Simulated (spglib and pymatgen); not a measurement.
Space group P4/nmm, origin choice 1 (No. 129); a = b = 3.569 Å, c = 9.243 Å, α = β = γ = 90.00°

| atom | site | symmetry | x | y | z |
|---|---|---|---|---|---|
| Ti | 2c | 4mm | 0.5000 | 0.0000 | 0.2167 |
| Si | 2a | -4m2 | 0.0000 | 0.0000 | 0.0000 |
| Cu | 2b | -4m2 | 0.5000 | 0.5000 | 0.5000 |
| As | 2c | 4mm | 0.0000 | 0.5000 | 0.3071 |

Task: Describe the stacking of atomic layers parallel to (110) and the surface mesh of an ideal cut.

Result: Surface mesh 5.048 Å × 9.243 Å, angle 90.0°, area 46.66 Å². The stacking repeats (up to a lateral shift) every 2.524 Å. Layers (atoms within 0.1 Å grouped), per mesh:

```csv
layer,height (Å),atoms,gap to next (Å)
1,0.00,As2 Ti2,1.26
2,1.26,Cu2 Si2,1.26
```

Structure: Materials Project mp-1080455, relaxed with DFT. Analysis: spglib and pymatgen, 0.01 Å.
